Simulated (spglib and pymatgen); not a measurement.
Space group Pnma (No. 62); a = 13.5536 Å, b = 4.1167 Å, c = 12.2074 Å, α = 90.00°, β = 90.00°, γ = 90.00°

| atom | site | symmetry | x | y | z |
|---|---|---|---|---|---|
| Gd | 4c | .m. | 0.0216 | 0.2500 | 0.8787 |
| Gd | 4c | .m. | 0.1887 | 0.2500 | 0.1489 |
| Gd | 4c | .m. | 0.1050 | 0.7500 | 0.3861 |
| Te | 4c | .m. | 0.2720 | 0.2500 | 0.4280 |
| Te | 4c | .m. | 0.4341 | 0.2500 | 0.1523 |
| N | 4c | .m. | 0.1303 | 0.7500 | 0.2111 |
| O | 4c | .m. | 0.0405 | 0.2500 | 0.0670 |

Question: Which reflections appear in the electron diffraction pattern down [010]?

Answer: one of each Friedel pair, out to 0.33 1/Å (kinematic intensities, thin crystal, no double diffraction; above 0.5 % of the strongest):

```tsv
hkl	g (1/Å)	d (Å)	I (%)
101	0.110	9.071	0.8
1 0 -1	0.110	9.071	0.8
200	0.148	6.777	2.8
201	0.169	5.925	6.6
2 0 -1	0.169	5.925	6.6
202	0.220	4.535	1.2
2 0 -2	0.220	4.535	1.2
203	0.287	3.489	1.3
2 0 -3	0.287	3.489	1.3
400	0.295	3.388	3.2
401	0.306	3.265	15
4 0 -1	0.306	3.265	15
004	0.328	3.052	100
303	0.331	3.024	1.2
3 0 -3	0.331	3.024	1.2
```

Coordinates from mp-1194646 of the Materials Project (computed, not measured). Analysis: spglib and pymatgen, 0.01 Å.
